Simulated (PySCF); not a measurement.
Gas-phase reaction: WOF4 + 4 OH ⇌ WO2(OH)2 + 2 HF + F2O

Computed with PySCF (xtb for GFN2) and rigid-rotor harmonic-oscillator thermochemistry at 1 bar. † marks an energy on the PBE0/def2-TZVP geometry and frequencies; other levels use their own. MP2 and CCSD(T) freeze the core. Open shells (unrestricted): OH (multiplicity 2); the rest are closed-shell singlets. GFN2 has no spin-polarisation term. Spin-orbit splitting is ignored; it lowers the true energy and changes the entropy of OH. B3LYP is the form with VWN-RPA correlation. W: scalar-relativistic def2 core potential, no spin-orbit coupling. MP2 isn't extrapolated to the basis-set limit. CCSD(T) isn't extrapolated to the basis-set limit. Warning, large T1 diagnostic: WO2(OH)2, WOF4 (CCSD(T)/def2-SVP†). Warning, point group unlike the PBE0 one: WO2(OH)2 (GFN2-xTB).

```json
[
 {"level": "B3LYP/def2-TZVP†", "ΔH°(298 K), kJ": "(withheld)"},
 {"level": "CCSD(T)/def2-SVP†", "ΔH°(298 K), kJ": "(withheld)"},
 {"level": "GFN2-xTB", "ΔH°(298 K), kJ": "-201"},
 {"level": "M06-2X/def2-TZVP†", "ΔH°(298 K), kJ": "-149"},
 {"level": "MP2/def2-SVP†", "ΔH°(298 K), kJ": "-147"},
 {"level": "PBE/def2-SVP", "ΔH°(298 K), kJ": "-210"},
 {"level": "PBE0/def2-TZVP", "ΔH°(298 K), kJ": "(withheld)"},
 {"level": "ωB97X-V/def2-TZVP†", "ΔH°(298 K), kJ": "(withheld)"}
]
```

### Question
Fill in the missing entries.

### Answer

- B3LYP/def2-TZVP†, ΔH°(298 K), kJ: -119
- CCSD(T)/def2-SVP†, ΔH°(298 K), kJ: -78
- PBE0/def2-TZVP, ΔH°(298 K), kJ: -131
- ωB97X-V/def2-TZVP†, ΔH°(298 K), kJ: -131
